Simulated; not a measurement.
## k-point convergence of GW for BO (GaSe-type monolayer)

How dense a mesh does GW need for BO (GaSe-type monolayer), and how does the time grow?

Program: an electronic-structure code. Level of theory: G0W0 on PBE, plane waves, PAW; PAW set soft_1. Results are calculated unless marked as measured.

**1. Starting point**

The cell holds 4 atoms: 2 B and 2 O. Cell: a = 2.442 Å, b = 2.442 Å, c = 29.000 Å, α = 90.0°, β = 90.0°, γ = 120.0°. Vacuum lies along c.

The structure was relaxed with PBE. The runs that relaxed it are not among those shown. The Coulomb interaction is cut off across the vacuum.

**2. The 3×3×1 mesh**

Now the one-shot GW correction: screening in the RPA, then the self-energy of the levels asked for. This step takes PAW set soft_1 files.

File input.yaml:

```yaml
crystal:
  lattice:
    - [2.442226206, 0.0, 0.0]
    - [-1.221113103, 2.1150299362, 0.0]
    - [0.0, 0.0, 29.0]
  atoms:
    - { symbol: B, position: [0.3333333333, 0.6666666667, 0.5305535553] }
    - { symbol: B, position: [0.3333333333, 0.6666666667, 0.4694464447] }
    - { symbol: O, position: [0.6666666667, 0.3333333333, 0.5503965249] }
    - { symbol: O, position: [0.6666666667, 0.3333333333, 0.4496034751] }
  periodic: [true, true, false]
kpoints:
  mp_grid: { grid: [3, 3, 1] }
hamiltonian:
  xc: pbe
  pseudopotentials: { kind: paw, paw: { folder: soft_1 } }
scf:
  occupations: { method: fixed }
gw:
  n_empty_bands: 134
  ecut_chi: 54.0
  qp_bands: [v2, c2]
  qp_kpoints: band_edges
  screening: { model: contour_deformation }
```

On the command line:

```console
$ dft run input.yaml --threads 4 --pin off --max-ram 17510MiB --backend cpu --events-out ev --progress --plain --runs-dir out
```

Numbers of over 12 decimals in the logs are rounded to 6 here.

Log:

```text
Engine: dft, aarch64-unknown-linux-gnu
Pseudopotentials: kind: paw
Pseudopotential: B, paw, valence charge 3, recommended cutoff 420 eV (normal), soft_1/B.paw
Pseudopotential: O, paw, valence charge 6, recommended cutoff 420 eV (normal), soft_1/O.paw
Functional definition: PBE
  parameter kappa = 0.804
  parameter beta = 0.066725
  exchange = pbe_x(kappa = kappa, mu = beta*pi^2/3)
  correlation = pbe_c(beta = beta)
Crystal: 4 atoms, lattice volume = 149.796 Å³
Basis set: ecut = 420 eV, 2839 PW (Γ)
Bands: 13, of which v1, the nominal top of the filled ones, is band 9 counted from 1 (8 counted from 0)
Symmetry: 12 space group operations
Space group: P-6m2 (ITA 187), of the structure as read, at distance tolerance 5.3e-5 Å
k-points: 3 of 9 (time reversal used)
Non-local potential: B, projectors of the file, l = 0: 2, l = 1: 2, l = 2: 1
Non-local potential: O, projectors of the file, l = 0: 2, l = 1: 2, l = 2: 1
PAW form: soft (Blöchl's): semilocal exchange-correlation on the pseudo side does not see the compensation charge
PAW one-centre angular grid: B, 110 points (default); XC on 64 Gauss nodes
PAW one-centre angular grid: O, 110 points (default); XC on 64 Gauss nodes
Initial density: superposition of atomic densities (neutral atoms: chi_scale 0, normalization atom)
Initial wavefunctions: pseudopotential atomic-orbital guess
Functional: x = pbe(κ = 0.804, μ = 0.219515), c = pbe(β = 0.066725)
SCF iter   1: F=—  HF=-1449.683338 eV  |F-HF|=—  |Δ(HF+E_count)|=         —  Δρ=6.48e-2  dr2=4.47e0  ethr=3.10e-3  ⟨swp⟩=6.3  Hψ=290  notcnv=0  defer=3
preconditioner: auto → none  [insulator: Δε(μ)=5.816 eV  Ē_g=18.744 eV  n_scr=16 (ndim 8)  ℏωp=12.9 eV  f_vac=0.774  ε∞_Penn≈1.5]
SCF iter   2: F=—  HF=-1448.526420 eV  |F-HF|=—  |Δ(HF+E_count)|=    1.16e0  Δρ=2.92e-2  dr2=7.68e-1  ethr=3.10e-3  ⟨swp⟩=3.7  Hψ=129  notcnv=0  defer=6
SCF iter   3: F=—  HF=-1448.384788 eV  |F-HF|=—  |Δ(HF+E_count)|=   1.42e-1  Δρ=1.18e-2  dr2=1.74e-1  ethr=3.10e-3  ⟨swp⟩=2.7  Hψ=90  notcnv=0  defer=6
SCF iter   4: F=—  HF=-1448.362697 eV  |F-HF|=—  |Δ(HF+E_count)|=   2.21e-2  Δρ=4.56e-3  dr2=2.10e-2  ethr=9.69e-4  ⟨swp⟩=3.7  Hψ=104  notcnv=0  defer=6
SCF iter   5: F=—  HF=-1448.360786 eV  |F-HF|=—  |Δ(HF+E_count)|=   1.91e-3  Δρ=1.02e-3  dr2=8.34e-4  ethr=1.16e-4  ⟨swp⟩=3.3  Hψ=88  notcnv=0  defer=6
SCF iter   6: F=—  HF=-1448.360991 eV  |F-HF|=—  |Δ(HF+E_count)|=   2.05e-4  Δρ=1.34e-4  dr2=2.22e-5  ethr=4.63e-6  ⟨swp⟩=3.3  Hψ=86  notcnv=0  defer=6
SCF iter   7: F=—  HF=-1448.360998 eV  |F-HF|=—  |Δ(HF+E_count)|=   6.98e-6  Δρ=2.38e-5  dr2=2.69e-7  ethr=1.23e-7  ⟨swp⟩=3.3  Hψ=85  notcnv=0  defer=6
SCF iter   8: F=-1448.360998 eV  HF=-1448.360998 eV  |F-HF|=1.34e-9  |Δ(HF+E_count)|=   3.40e-7  Δρ=3.10e-6  dr2=8.03e-9  ethr=5.56e-10  ⟨swp⟩=12.3  Hψ=262  notcnv=0
SCF 1 converged in 8 iterations: F = -1448.360998 eV  dr2 = 8.03e-9
[...]
NSCF: frozen V_eff on 3 k-points
G₀W₀ screening: q 1/3
[... further progress lines ...]
NSCF: frozen V_eff on 1 k-points
SCF converged after 8 iterations
Free energy (F): -1448.360998 eV
Harris-Foulkes:  -1448.360998 eV  (|F-HF|=1.34e-9)
Internal energy: -1448.360998 eV  (E = F + TS)
E sigma→0 (E₀):  -1448.360998 eV
Fermi energy:    -6.875048 eV
--- Per-component energies (eV) ---
  E_band       = -282.315199
  E_kinetic    = 440.722103
  E_local      = -32946.121120  (includes V_loc(G=0)·N_el)
  E_nonlocal   = 121.219726
  E_hartree    = 16227.427091
  E_xc         = -208.317059
  E_vxc        = -259.400193  (∫ρ·V_xc dr)
  E_paw        = -483.072551  (= ΣΔE_a)
  E_vpaw       = -93.599789  (= ΣTr[D̂ρ^β])
  E_aug_tail   = 0.001603  (compensation charges beyond the density's cutoff)
  E_ewald      = 15399.779208
  E_smearing   = -0.000000  (= −TS)
  E_closure    = -0.000000  (closes the sum)
  Σ components = -1448.360998   (vs F -1448.360998, Δ=0.00e0)
--- Band table (eV) ---
  k-point 0: bands = [... 5 lower, -10.1080, -9.9227, -9.9227, -6.8750, -0.5161 (-0.5184°), -0.3515 (-0.3575°), 0.5221, 0.6015]
  k-point 1: bands = [... 5 lower, -11.9055, -11.5676, -10.5337, -7.0445, -1.1266, 1.8218 (1.8218°), 3.1626, 3.2449]
  k-point 2: bands = [... 5 lower, -15.4129, -11.0343, -9.8054, -8.1609, -1.6100, 2.9818, 5.1413, 5.8766]
  ° read free of the cell's end (the report's vacuum.weakly_bound_levels)
--- G₀W₀: contour deformation, 5 samples at zero and on the imaginary axis and 1 off it, 9 q-points, 134 empty bands' worth ---
  eigenvalues of the whole cell's RPA ε∞ on this k-mesh (on a slab, of 1 + 4πα/V) = 1.1266, 1.7478, 1.7478; static W/v taken at q = 0 is 0.659597
  bands read: the sum over 143 bands ends inside a degenerate multiplet in 1 slot, whose members it reads at an even weight; the widest, k=0: bands 143 to 144 (counted from 1) at 1/2 each
  gw.qp_kpoints: band_edges: 3 of 3 stored k-points solved, in 1 pass; an edge of the gap read off the rows below is read off those points alone
    ik  band        ε_KS         Σx   Σc(E_QP)       V_xc       Z   E_QP_lin       E_QP  E_QP is
     0     8     -9.9227   -27.2458     4.5390   -21.7584  0.8035   -10.8807   -10.8711  root
     0     9     -6.8750   -21.8168     3.2398   -17.7399  0.8157    -7.7189    -7.7121  root
     0    10     -0.5161    -1.5489    -1.3650    -3.2181  0.9291    -0.2115    -0.2120  root
     0    11     -0.3515    -1.2713    -1.0558    -2.6253  0.9380    -0.0529    -0.0533  root
     1     8    -10.5337   -26.4068     5.2332   -19.8240  0.7821   -11.9130   -11.8834  root
     1     9     -7.0445   -22.1236     3.4410   -17.7884  0.8099    -7.9469    -7.9387  root
     1    10     -1.1266    -8.6410    -4.1662   -14.4745  0.8296     0.5687     0.5406  root
     1    11      1.8218    -6.9825    -4.5491   -13.3135  0.8321     3.6451     3.6037  root
     2     8     -9.8054   -27.2000     5.1937   -20.7607  0.7881   -11.0713   -11.0509  root
     2     9     -8.1609   -19.0791     3.1190   -14.9085  0.8033    -9.2267    -9.2125  root
     2    10     -1.6100    -8.9365    -3.7688   -14.2907  0.8293    -0.0005    -0.0247  root
     2    11      2.9818    -9.5493    -4.8392   -16.4550  0.7883     5.0213     5.0482  root
```

It took 3.4 s on 4 threads of Arm Neoverse V2, shared host; peak memory 0.58 GiB; 11 s of CPU time.

This step gave:

* bands summed: 143
* plane waves in the screening matrix: 161
* q-points in the mesh: 9
* G0W0 gap on the mesh: 7.500 eV
* k of the valence top: 0, 0, 0
* k of the conduction bottom: 0, 0, 0
* starting gap on the mesh: 5.265 eV
* Z at the valence top: 0.8157
* Z at the conduction bottom: 0.9291
* least direct G0W0 gap on the computed points: 7.500 eV

The gap on the mesh goes from 5.27 eV to 7.50 eV, a correction of +2.24 eV, though a band edge has moved to another state.

**3. The 6×6×1 mesh**

A second mesh at equal bands and cutoff isolates the sampling error.

input.yaml, as its differences from that of step 2:

```diff
@@ -12,3 +12,3 @@
 kpoints:
-  mp_grid: { grid: [3, 3, 1] }
+  mp_grid: { grid: [6, 6, 1] }
 hamiltonian:
```

Log:

```text
[...]
Crystal: 4 atoms, lattice volume = 149.796 Å³
Basis set: ecut = 420 eV, 2839 PW (Γ)
Bands: 13, of which v1, the nominal top of the filled ones, is band 9 counted from 1 (8 counted from 0)
[... 1 set-up line left out ...]
[...]
k-points: 7 of 36 (time reversal used)
[...]
SCF iter   1: F=—  HF=-1449.936273 eV  |F-HF|=—  |Δ(HF+E_count)|=         —  Δρ=6.28e-2  dr2=4.20e0  ethr=3.10e-3  ⟨swp⟩=6.4  Hψ=666  notcnv=0  defer=10
[...]
SCF iter   8: F=-1448.703388 eV  HF=-1448.703388 eV  |F-HF|=2.90e-8  |Δ(HF+E_count)|=   1.07e-6  Δρ=7.50e-6  dr2=5.22e-8  ethr=5.56e-10  ⟨swp⟩=11.3  Hψ=734  notcnv=0
SCF 1 converged in 8 iterations: F = -1448.703388 eV  dr2 = 5.22e-8
[...]
NSCF: frozen V_eff on 7 k-points
G₀W₀ screening: q 1/7
[... further progress lines ...]
SCF converged after 8 iterations
Free energy (F): -1448.703388 eV
[...]
0     8    -10.0054   -26.9517     4.1310   -21.7596  0.8173   -11.0765   -11.0666  root
     0     9     -6.9360   -22.1710     3.2049   -17.7715  0.8208    -8.1445    -8.1306  root
     0    10     -0.5213    -1.5052    -1.2879    -3.2848  0.9361    -0.0286    -0.0296  root
     0    11     -0.3554    -1.2769    -0.9789    -2.6611  0.9445     0.0506     0.0500  root
     1     8    -10.6155   -26.5919     4.2031   -21.2581  0.8140   -11.7582   -11.7461  root
     1     9     -6.6756   -22.6849     3.2594   -18.3081  0.8210    -7.8046    -7.7931  root
     1    10      0.2668    -3.4784    -2.1482    -6.6662  0.9029     1.3128     1.3064  root
     1    11      0.3699    -1.4101    -1.3570    -3.3069  0.9337     0.9109     0.9097  root
[...]
6     8     -9.8844   -27.2684     5.0210   -20.7787  0.7951   -11.3802   -11.3531  root
     6     9     -8.1963   -18.9361     2.8264   -14.9007  0.8119    -9.4227    -9.4053  root
     6    10     -1.6527    -9.1280    -3.4202   -14.3199  0.8415     0.1437     0.1189  root
     6    11      2.9358    -9.4919    -4.7036   -16.4560  0.7990     5.1728     5.1962  root
[key lines of the parts left out:]
Fermi energy:    -6.675551 eV
```

Wall time 11 s (4 threads); peak memory 0.73 GiB; 39 s of CPU time.

This step gave:

* bands summed: 143
* plane waves in the screening matrix: 161
* q-points in the mesh: 36
* G0W0 gap on the mesh: 7.705 eV
* k of the valence top: 0, 0.1667, 0
* k of the conduction bottom: 0, -0.5, 0
* starting gap on the mesh: 4.816 eV
* Z at the valence top: 0.8210
* Z at the conduction bottom: 0.8409
* least direct G0W0 gap on the computed points: 8.101 eV

Against the run with 3×3×1 mesh, 134 empty bands, screening to 54 eV, PAW set soft_1 files, the gap moves by +0.20 eV, while the start moved by −0.45 eV. A band edge is found at another k point on this mesh.

**4. The 9×9×1 mesh**

input.yaml, as its differences from that of step 3:

```diff
@@ -12,3 +12,3 @@
 kpoints:
-  mp_grid: { grid: [6, 6, 1] }
+  mp_grid: { grid: [9, 9, 1] }
 hamiltonian:
```

Log:

```text
[...]
Crystal: 4 atoms, lattice volume = 149.796 Å³
Basis set: ecut = 420 eV, 2839 PW (Γ)
Bands: 13, of which v1, the nominal top of the filled ones, is band 9 counted from 1 (8 counted from 0)
[... 1 set-up line left out ...]
[...]
k-points: 12 of 81 (time reversal used)
[...]
1    11     -0.0182    -1.5504    -1.1624    -3.2286  0.9380     0.4986     0.4975  root
[...]
11     8     -9.8849   -27.2753     5.0148   -20.7789  0.7955   -11.3940   -11.3664  root
    11     9     -8.1959   -18.9210     2.8068   -14.9006  0.8124    -9.4269    -9.4095  root
    11    10     -1.6525    -9.1492    -3.3992   -14.3201  0.8423     0.1433     0.1192  root
    11    11      2.9361    -9.4867    -4.7116   -16.4559  0.7819     5.1298     5.1938  root
[key lines of the parts left out:]
SCF converged after 8 iterations
Free energy (F): -1448.705429 eV
Fermi energy:    -6.648476 eV
```

Wall time 34 s (4 threads); peak memory 0.74 GiB.

Numbers from this step:

```yaml
bands_summed: 143
plane_waves_in_the_screening_matrix: 161
g0w0_gap_on_the_mesh: 7.758 eV
k_of_the_valence_top: 0.1111, 0.1111, 0
k_of_the_conduction_bottom: 0, 0, 0
starting_gap_on_the_mesh: 4.860 eV
least_direct_g0w0_gap_on_the_computed_points: 8.142 eV
```

Against the run with 6×6×1 mesh, 134 empty bands, screening to 54 eV, PAW set soft_1 files, the gap moves by +0.05 eV, while the start moved by +0.04 eV. A band edge is found at another k point on this mesh.

**5. The 12×12×1 mesh**

input.yaml, as its differences from that of step 4:

```diff
@@ -12,3 +12,3 @@
 kpoints:
-  mp_grid: { grid: [9, 9, 1] }
+  mp_grid: { grid: [12, 12, 1] }
 hamiltonian:
```

Log:

```text
[...]
Crystal: 4 atoms, lattice volume = 149.796 Å³
Basis set: ecut = 420 eV, 2839 PW (Γ)
Bands: 13, of which v1, the nominal top of the filled ones, is band 9 counted from 1 (8 counted from 0)
[... 1 set-up line left out ...]
[...]
k-points: 19 of 144 (time reversal used)
[...]
1    11     -0.1609    -1.3833    -1.0567    -2.8991  0.9419     0.2989     0.2981  root
[...]
18     8     -9.8849   -27.2769     5.0176   -20.7789  0.7954   -11.3928   -11.3652  root
    18     9     -8.1959   -18.9178     2.8037   -14.9006  0.8123    -9.4268    -9.4094  root
    18    10     -1.6525    -9.1541    -3.3931   -14.3201  0.8425     0.1443     0.1203  root
    18    11      2.9361    -9.4853    -4.7139   -16.4559  0.7839     5.1371     5.1928  root
[key lines of the parts left out:]
SCF converged after 8 iterations
Free energy (F): -1448.705511 eV
Fermi energy:    -6.651105 eV
```

Elapsed: 92 s, on 4 threads; peak memory 0.8 GiB.

This step gave:

- bands summed: 143
- plane waves in the screening matrix: 161
- G0W0 gap on the mesh: 7.685 eV
- k of the valence top: 0.08333, 0.1667, 0
- k of the conduction bottom: 0, -0.5, 0
- starting gap on the mesh: 4.792 eV
- least direct G0W0 gap on the computed points: 8.148 eV

Against the run with 9×9×1 mesh, 134 empty bands, screening to 54 eV, PAW set soft_1 files, the gap moves by −0.07 eV, while the start moved by −0.07 eV. A band edge is found at another k point on this mesh.

**6. The meshes together**

Times are wall times on 4 threads of Arm Neoverse V2, shared host, good to a factor of about two.

| mesh | points | irreducible | start (eV) | G0W0 (eV) | shift (eV) | mean of 1 + 4πα/V (set by the cell height) | time |
| --- | --- | --- | --- | --- | --- | --- | --- |
| 3×3×1 | 9 | 3 | 5.265 | 7.500 | +2.235 | 1.54 | 3.4 s |
| 6×6×1 | 36 | 7 | 4.816 | 7.705 | +2.889 | 1.43 | 11 s |
| 9×9×1 | 81 | 12 | 4.860 | 7.758 | +2.899 | 1.42 | 34 s |
| 12×12×1 | 144 | 19 | 4.792 | 7.685 | +2.893 | 1.42 | 92 s |

**7. Summary of results**

```yaml
3x3x1: 7.500 eV (shift +2.235)
6x6x1: 7.705 eV (shift +2.889)
9x9x1: 7.758 eV (shift +2.899)
12x12x1: 7.685 eV (shift +2.893)
settings: PBE start, 134 empty bands, 54 eV
```

**Reading.** The shift is +2.24 eV on 3×3×1 and +2.89 eV on 12×12×1. On 12×12×1 the edges lie at (0.083, 0.167, 0.000) and (0.000, 0.500, 0.000), on 9×9×1 at (0.111, 0.111, 0.000) and Γ, so these two shifts belong to different pairs of states. The mean of 1 + 4πα/V (set by the cell height) ranges from 1.42 to 1.54 and ends at 1.42. The starting gap changes too, by 0.47 eV, since the meshes hold different points and converge the density differently. From 9 to 144 points the time grows 27-fold. Bands and cutoff are modest here, so the values stand off the basis limit. The mesh in the plane is coarse for a sheet; gap and any exciton binding can still move on denser ones.

[Paths, hosts, dates, memory and timing lines, banners, echoed tables and standing remarks are left out of the program output.]

[Logs are printed without paths, hosts, clocks, repeated set-up lines and the standing remarks that a program may print on its own settings, such as how far it seeks lower states.]

[Runs of the session that timed out or met a known fault of the program may be left out.]

[Cells called generated may have been cut or substituted from an entry of the Crystallography Open Database or the Materials Project.]

[Hosts, paths, dates, database ids (printed as entryN), source tags and the programs' standing remarks are cut or masked in the printed files.]
